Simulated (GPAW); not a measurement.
```
CELL_PARAMETERS angstrom
      0.00000     2.78979     2.78979
      2.78979     0.00000     2.78979
      2.78979     2.78979     0.00000
ATOMIC_POSITIONS crystal
  Ni 0.99401 0.00847 0.97771
  S  0.24837 0.23639 0.27566
  S  0.75762 0.75514 0.74663
```
Moments meant for the start (each program seeds them in its own way; μB, in the order of the atoms Ni S S): 2.0 0.0 0.0.

Method: PBEsol, GPAW PAW datasets PBEsol (made by gpaw-setup) (plane waves; GPAW).

The set-up and first iterations of a GPAW log for NiS₂ (P1, 3 atoms in the cell):

```
Input parameters:
  kpts: [5 5 5]
  maxiter: 100
  mode: {ecut: 850,
         name: pw}
  nbands: -11
  occupations: {name: methfessel-paxton,
                order: 0,
                width: 0.1}
  spinpol: True
  symmetry: {symmorphic: False,
             tolerance: 0.0005}
  xc: PBEsol

species:
  Ni:
    name: Nickel
    Z: 28.0
    valence: 16
    core: 12
    charge: 0.0
    file: Ni.PBEsol.gz

    # Using partial waves for Ni as LCAO basis

  S:
    name: Sulfur
    Z: 16.0
    valence: 6
    core: 10
    charge: 0.0
    file: S.PBEsol.gz

    # Using partial waves for S as LCAO basis

Reference energy: -63012.987490  # eV

Spin-polarized calculation.
Initial magnetic moment: 2.000000

Convergence criteria:
 Maximum [total energy] change in last 3 cyles: 0.0005 eV / valence electron
 Maximum integral of absolute [dens]ity change: 0.0001 electrons / valence electron
   [... lines left out ...]
  width: 0.1000  # eV
  order: 0

Eigensolver

Densities:
  Coarse grid: 27*27*27 grid
  Fine grid: 54*54*54 grid
  Total Charge: 0.000000

Density mixing:
  Method: difference
  Backend: pulay
  Linear mixing parameter: 0.05
  old densities: 5
  Damping of long wavelength oscillations: 50

Hamiltonian:
  XC and Coulomb potentials evaluated on a 54*54*54 grid
  External potential:
    NoExternalPotential

XC parameters: PBEsol with 2 nearest neighbor stencil

Number of atoms: 3
Number of atomic orbitals: 20
Number of bands in calculation: 26
Number of valence electrons: 28
Bands to converge: occupied

Density initialized from atomic densities
  20 bands from LCAO basis set
  6 bands from random numbers

Atomic positions and initial magnetic moments

Positions:
   0 Ni    -0.038563   -0.078879    0.006916    ( 0.0000,  0.0000,  2.0000)
   1 S      1.428520    1.461931    1.352392    ( 0.0000,  0.0000,  0.0000)
   2 S      4.189636    4.196538    4.220279    ( 0.0000,  0.0000,  0.0000)

Unit cell:
           periodic     x           y           z      points  spacing
  1. axis:    yes    0.000000    2.789795    2.789795    27     0.1193
  2. axis:    yes    2.789795    0.000000    2.789795    27     0.1193
  3. axis:    yes    2.789795    2.789795    0.000000    27     0.1193

  Lengths:   3.945366   3.945366   3.945366
  Angles:   60.000000  60.000000  60.000000

Effective grid spacing dv^(1/3) = 0.1302
     iter     time        total  log10-change:  magmom
                         energy   eigst   dens
iter:   1 --:--:--   -16.668876                   +2.0008
iter:   2 --:--:--   -16.612215   -0.83  -1.41    +1.0279
iter:   3 --:--:--   -16.379370   -1.60  -1.48    +0.5219
iter:   4 --:--:--   -16.795310   -1.97  -1.58    +0.5295
iter:   5 --:--:--   -16.337533   -1.90  -1.51    +0.4810
iter:   6 --:--:--   -16.360619   -3.18  -2.16    +0.4719
iter:   7 --:--:--   -16.337474   -2.91  -2.02    +0.4764
iter:   8 --:--:--   -16.327721   -3.48  -2.35    +0.4683
iter:   9 --:--:--   -16.326594c  -5.04  -2.68    +0.4643
iter:  10 --:--:--   -16.325510c  -4.62  -2.85    +0.4618
iter:  11 --:--:--   -16.325065c  -5.27  -3.45    +0.4778
iter:  12 --:--:--   -16.325696c  -4.91  -3.50    +0.4445
iter:  13 --:--:--   -16.325685c  -5.93  -3.40    +0.4372
```

How does the run end?

The run converged in 36 iterations. Its thresholds were met; that alone does not show that basis and mesh suffice. It ends on: free energy E − TS (from the program's reference atoms) -16.3353 eV; Fermi level (on the code's own zero) 8.74 eV; pressure 3.47 GPa; largest force (vector length) 0.270 eV/Å; size of the cell's spin moment 0.00 μB. The log goes on:

```
   [... 16 lines left out ...]
iter:  30 --:--:--   -16.326139c  -6.58  -3.17    -0.0024
iter:  31 --:--:--   -16.326009c  -5.81  -3.22    -0.0023
iter:  32 --:--:--   -16.325992c  -6.84  -3.64    -0.0023
iter:  33 --:--:--   -16.325999c  -6.98  -3.80    -0.0023
iter:  34 --:--:--   -16.326000c  -7.67c -3.88    -0.0023
iter:  35 --:--:--   -16.325997c  -7.86c -3.95    -0.0023
iter:  36 --:--:--   -16.325996c  -8.67c -4.00c   -0.0022
Converged after 36 iterations.

Dipole moment: (0.669406, 1.452547, -0.133225) |e|*Ang

Total magnetic moment: (0.000000, 0.000000, -0.002242)
Local magnetic moments:
   0 Ni ( 0.000000,  0.000000, -0.001429)
   1 S  ( 0.000000,  0.000000, -0.000277)
   2 S  ( 0.000000,  0.000000, -0.000263)

Energy contributions relative to reference atoms: (reference = -63012.987490)

Kinetic:        +18.662645
Potential:      -15.057592
External:        +0.000000
XC:             -20.323231
Entropy (-ST):   -0.018577
Local:           +0.401471
SIC:             +0.000000
--------------------------
Free energy:    -16.335284
Extrapolated:   -16.325996

Spin contamination: 0.000044 electrons
Showing only first 2 kpts
                      Up                     Down
 Kpt  Band  Eigenvalues  Occupancy  Eigenvalues  Occupancy
  0    12      8.18855    1.00000      8.18810    1.00000
  0    13      8.54625    0.99651      8.54478    0.99672
   [... lines left out ...]
  1    15      8.79840    0.19273      8.79719    0.19742

Fermi level: 8.73703

No gap
No difference between direct/indirect transitions
Energy (eV): -16.325996

Forces in eV/Ang:
  0 Ni    0.12145    0.07831   -0.07791
  1 S    -0.13754   -0.12081    0.19781
  2 S     0.01778    0.05539   -0.12130

Stress tensor:
    -0.022646    -0.004074     0.001376
    -0.004074    -0.020892     0.001054
     0.001376     0.001054    -0.021472
Stress (GPa, Voigt): [-3.6282 -3.3473 -3.4402  0.1689  0.2205 -0.6526]
```

For comparison: a first run was changed to give this one (lattice scaled by 0.98), and from it to this one the free energy falls by 2.1 meV/atom, the pressure goes from -3.96 to 3.47 GPa, the largest force goes from 0.283 to 0.270 eV/Å and the size of the net moment goes from 0.16 to 0.00 μB/atom.

The starting cell comes from a database of computed structures (which also holds hypothetical and non-ambient phases and stackings), without a prior relaxation at this level. Its atoms were displaced at random from the sites of space group no. 225. For this run, on top of that: lattice scaled by 0.98. The starting moments vanished: the run ended non-magnetic, which need not be the lowest state. With a pressure of about 3 GPa the cell is away from its equilibrium volume at this level.

The run was DFT PBEsol, plane waves, GPAW PAW datasets PBEsol (made by gpaw-setup). Main settings of its input:

- spinpol = true
- mode = pw
- ecut = 850 eV
- xc = PBEsol
- kpts = 5 5 5
- mesh shift (steps) = 0 0 0
- occupations.name = methfessel-paxton
- occupations.width = 0.1 eV
- occupations.order = 0
- nbands = -11
- symmetry.symmorphic = false
- symmetry.tolerance = 0.0005
